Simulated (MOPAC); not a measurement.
A run for MOPAC: PM6 on CoH, 2S+1 = 3, a spin state set in the input, which need not be the lowest, a point of a bond scan (R = 1.530 Å).

```
PM6 1SCF PRECISE CHARGE=0 UHF MS=1 THREADS=1
CoH

Co     0.00000000 1     0.00000000 1     0.00000000 1
H      0.00000000 1     0.00000000 1     1.52992800 1
```

The log:

```
*******************************************************************************
 **                                                                           **
 **                              MOPAC v23.2.5                                **
 **                                                                           **
 *******************************************************************************
 ** MOPAC's Digital Object Identifier: https://doi.org/10.5281/zenodo.6511958 **
 **                                                                           **
 ** Please cite the open-source release paper for use of this MOPAC version:  **
 ** J. E. Moussa and J. J. P. Stewart (2026)                                  **
 ** MOPAC: An open-source semiempirical molecular orbital program             **
 ** J. Open Source Softw., 11(119), 8025, https://doi.org/10.21105/joss.08025 **
 *******************************************************************************

                              PM6 CALCULATION RESULTS

 *******************************************************************************
 *  PM6        - The PM6 Hamiltonian to be used
 *  UHF        - UNRESTRICTED HARTREE-FOCK CALCULATION
 *
 *
 *
 *                 CHARGE ON SYSTEM = 0
 *
 *
 *
 *  MS=        - IN MECI, MAGNETIC COMPONENT OF SPIN =  1.0
 *  PRECISE    - TIGHTER CRITERIA TO BE USED
 *  1SCF       - DO 1 SCF AND THEN STOP
 *  THREADS=1  - MULTI-THREADING NOT USED
 *  T=         - A TIME OF 172800.0 SECONDS REQUESTED
 *  DUMP=N     - RESTART FILE WRITTEN EVERY 7200.0 SECONDS REQUESTED
 *******************************************************************************
PM6 1SCF PRECISE CHARGE=0 UHF MS=1 THREADS=1
 CoH

   ATOM   CHEMICAL          X               Y               Z
  NUMBER   SYMBOL      (ANGSTROMS)     (ANGSTROMS)     (ANGSTROMS)

     1      Co          0.00000000  *   0.00000000  *   0.00000000  *
     2       H          0.00000000  *   0.00000000  *   1.52992800  *



          CARTESIAN COORDINATES

    NO.       ATOM           X           Y           Z

     1        Co          0.0000      0.0000      0.0000
     2         H          0.0000      0.0000      1.5299

 General Reference for PM6:
 "Optimization of Parameters for Semiempirical Methods V: Modification of NDDO Approximations
 and Application to 70 Elements", J. J. P. Stewart, J. Mol. Mod., 13, 1173-1213 (2007)
 URL: https://link.springer.com/article/10.1007/s00894-007-0233-4

           Empirical Formula: H Co  =     2 atoms



      MOLECULAR POINT GROUP   :   C*v


          UHF CALCULATION, NO. OF ALPHA ELECTRONS =    6
                           NO. OF BETA  ELECTRONS =    4

 -------------------------------------------------------------------------------
 PM6 1SCF PRECISE CHARGE=0 UHF MS=1 THREADS=1
 CoH



     1SCF WAS SPECIFIED, SO BFGS WAS NOT USED
     SCF FIELD WAS ACHIEVED


                              PM6 CALCULATION
                                                       MOPAC v23.2.5 Linux




          FINAL HEAT OF FORMATION =         56.03252 KCAL/MOL =     234.44005 KJ/MOL


          COSMO AREA              =         73.51 SQUARE ANGSTROMS
          COSMO VOLUME            =         58.85 CUBIC ANGSTROMS

          IONIZATION POTENTIAL    =         10.141288 EV
          ALPHA SOMO LUMO (EV)    =        -10.535 -2.324
          BETA  SOMO LUMO (EV)    =        -10.141 -8.032
          NO. OF ALPHA ELECTRONS  =          6
          NO. OF BETA  ELECTRONS  =          4
          MOLECULAR WEIGHT        =         59.9411         POINT GROUP:  C*v

          MOLECULAR DIMENSIONS (Angstroms)

            Atom       Atom       Distance
            H     2   Co     1     1.52993
            H     2   Co     1     0.00000
           Co     1    H     2     0.00000


          SCF CALCULATIONS        =          1





   ATOM   CHEMICAL          X               Y               Z
  NUMBER   SYMBOL      (ANGSTROMS)     (ANGSTROMS)     (ANGSTROMS)

     1      Co          0.00000000  *   0.00000000  *   0.00000000  *
     2       H          0.00000000  *   0.00000000  *   1.52992800  *

                             CARTESIAN COORDINATES

   1   Co        0.000000000     0.000000000     0.000000000
   2    H        0.000000000     0.000000000     1.529928000


           Empirical Formula: H Co  =     2 atoms



      MOLECULAR POINT GROUP   :   C*v


          ALPHA EIGENVALUES
 -14.97239 -10.68886 -10.66335 -10.55371 -10.53492 -10.53492  -2.32408  36.89848
  36.89848  37.05884


           BETA EIGENVALUES
 -14.96099 -10.31255 -10.31255 -10.14129  -8.03199  -7.69457  -2.60405  37.20958
  37.45867  37.45867


              NET ATOMIC CHARGES AND DIPOLE CONTRIBUTIONS

  ATOM NO.   TYPE          CHARGE      No. of ELECS.   s-Pop       p-Pop       d-Pop
    1         Co          -0.188729        9.1887     1.16631     0.00134     8.02108
    2          H           0.188729        0.8113     0.81127
 DIPOLE           X         Y         Z       TOTAL
 POINT-CHG.     0.000     0.000     1.387     1.387
 HYBRID         0.000    -0.000    -0.210     0.210
 SUM            0.000    -0.000     1.177     1.177


          ATOMIC ORBITAL ELECTRON POPULATIONS

     Atom    s        px        py        pz      x^2-y^2     xz        z^2       yz        xy
    1 Co   1.16631   0.00002   0.00002   0.00130   2.00000   1.99998   1.02112   1.99998   1.00000
    2  H   0.81127


                    (SZ)    =    1.000000
                    (S**2)  =    2.008420


          ATOMIC ORBITAL SPIN POPULATIONS

    Atom   Total    s     px     py     pz   x^2-y^2  xz     z^2    yz     xy
         Atomic
    1 Co  2.0890  0.314  0.000  0.000 -0.000  0.000 -0.000  0.775 -0.000  1.000
    2  H -0.0890 -0.089

 **********************
 *                    *
 * JOB ENDED NORMALLY *
 *                    *
 **********************




 == MOPAC DONE ==
```

The run finished.

Cost: around 0.020 core-seconds (rough).
